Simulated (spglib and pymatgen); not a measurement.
This cell was written in a non-standard basis with a shifted origin.

```yaml
crystal:
  lattice:
    - [10.06587, 0.00000, 0.00000]
    - [5.03294, 0.00000, 5.03294]
    - [-5.03294, -5.03294, -10.06587]
  atoms:
    - { symbol: Ho, position: [0.51007, 0.86471, 0.81164] }
    - { symbol: Ho, position: [0.01007, 0.36471, 0.81164] }
    - { symbol: Ho, position: [0.51007, 0.36471, 0.31164] }
    - { symbol: Ho, position: [0.51007, 0.86471, 0.31164] }
    - { symbol: O, position: [0.09096, 0.79115, 0.14986] }
    - { symbol: O, position: [0.09096, 0.61471, 0.56164] }
    - { symbol: O, position: [0.67918, 0.61471, 0.56164] }
    - { symbol: O, position: [0.92918, 0.52649, 0.06164] }
    - { symbol: O, position: [0.92918, 0.11471, 0.06164] }
    - { symbol: O, position: [0.34096, 0.11471, 0.06164] }
    - { symbol: O, position: [0.09096, 0.20293, 0.56164] }
    - { symbol: O, position: [0.63507, 0.11471, 0.06164] }
    - { symbol: O, position: [0.38507, 0.61471, 0.56164] }
    - { symbol: O, position: [0.34096, 0.29115, 0.64986] }
    - { symbol: O, position: [0.67918, 0.43827, 0.97342] }
    - { symbol: O, position: [0.34096, 0.70293, 0.06164] }
    - { symbol: O, position: [0.67918, 0.02649, 0.56164] }
    - { symbol: O, position: [0.92918, 0.93827, 0.47342] }
    - { symbol: Ti, position: [0.01007, 0.86471, 0.31164] }
    - { symbol: Ti, position: [0.01007, 0.36471, 0.31164] }
    - { symbol: Ti, position: [0.51007, 0.36471, 0.81164] }
    - { symbol: Ti, position: [0.01007, 0.86471, 0.81164] }
```

**Question.** Determine the space group and list the independent atoms.

**Answer.** Cubic, point group m-3m, Pearson symbol cF88; the primitive cell holds 22 atoms. Sites, in one of the equivalent choices of origin:

Space group Fd-3m, origin choice 1 (No. 227); a = b = c = 10.0659 Å, α = β = γ = 90.00°

```json
[
 {"atom": "Ho", "site": "16d", "symmetry": ".-3m", "x": "0.6250", "y": "0.6250", "z": "0.6250"},
 {"atom": "Ti", "site": "16c", "symmetry": ".-3m", "x": "0.1250", "y": "0.1250", "z": "0.1250"},
 {"atom": "O", "site": "48f", "symmetry": "2.mm", "x": "0.0000", "y": "0.0000", "z": "0.2059"},
 {"atom": "O", "site": "8b", "symmetry": "-43m", "x": "0.5000", "y": "0.5000", "z": "0.5000"}
]
```

The structure is the DFT-relaxed one (GGA, GGA+U or r2SCAN) of Materials Project entry mp-33948. Analysis: spglib and pymatgen, 0.01 Å.
